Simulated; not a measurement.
Trial structure: [Al(Me)3(OH2)]+ (intended: bonds 3 Al–C, 1 Al–O, 9 C–H, 2 H–O), torsions set: C2-Al1-C6-H7 = 180 deg, C2-Al1-C10-H11 = 0 deg.

```xyz
16

Al     0.1110    -0.1210    -0.1049
C      1.1155     1.3965    -0.9613
H      1.8043     1.0081    -1.7191
H      1.7435     1.9548    -0.2578
H      0.4995     2.1417    -1.4810
C      1.0810    -1.1283     1.3338
H      0.5061    -1.9493     1.7804
H      1.3483    -0.4713     2.1678
H      2.0237    -1.5671     0.9882
C     -1.3341    -1.0538    -1.1451
H     -1.4957    -0.6645    -2.1588
H     -2.3122    -1.0469    -0.6515
H     -1.0827    -2.1111    -1.2785
O     -1.1242     0.9432     1.0326
H     -2.0765     0.9725     0.9141
H     -0.8079     1.6966     1.5416
```
Charge +1, spin multiplicity 2.

Question: Where does a relaxation with PBE0/def2-TZVP, unrestricted as run take it?

Answer: After 16 energy evaluations the energy has fallen by 89.4 kJ/mol and the intended bonds are there. The end point (Cs): minimum. The set torsions now read 169, -61°.

Final geometry:
Bonds (Å): Al1–C2 1.936, Al1–C6 2.320, Al1–C10 1.936, Al1–O14 1.931, C2–H3 1.093, C2–H4 1.093, C2–H5 1.096, C6–H7 1.085, C6–H8 1.086, C6–H9 1.086, C10–H11 1.096, C10–H12 1.093, C10–H13 1.093, O14–H15 0.966, O14–H16 0.966; angles (°): C2–Al1–C6 100.8, C2–Al1–C10 140.2, C2–Al1–O14 104.3, C6–Al1–C10 100.6, C6–Al1–O14 100.3, C10–Al1–O14 104.4, Al1–C2–H3 110.9, Al1–C2–H4 113.9, Al1–C2–H5 109.2, H3–C2–H4 107.5, H3–C2–H5 107.2, H4–C2–H5 107.9, Al1–C6–H7 99.7, Al1–C6–H8 99.4, Al1–C6–H9 96.4, H7–C6–H8 118.5, H7–C6–H9 117.5, H8–C6–H9 117.5, Al1–C10–H11 109.1, Al1–C10–H12 113.9, Al1–C10–H13 110.9, H11–C10–H12 107.9, H11–C10–H13 107.3, H12–C10–H13 107.5, Al1–O14–H15 124.5, Al1–O14–H16 124.5, H15–O14–H16 109.5.

At the end point <S²> = 0.75. Bonds are judged by distance (1.2 times the sum of covalent radii, 1.32 for bridging hydrogen, 1.5 where pieces are held stiffly; atoms across a flat four-ring of two O, N, S or halogen bridges, and doubly bridged s-block atoms, are not joined).
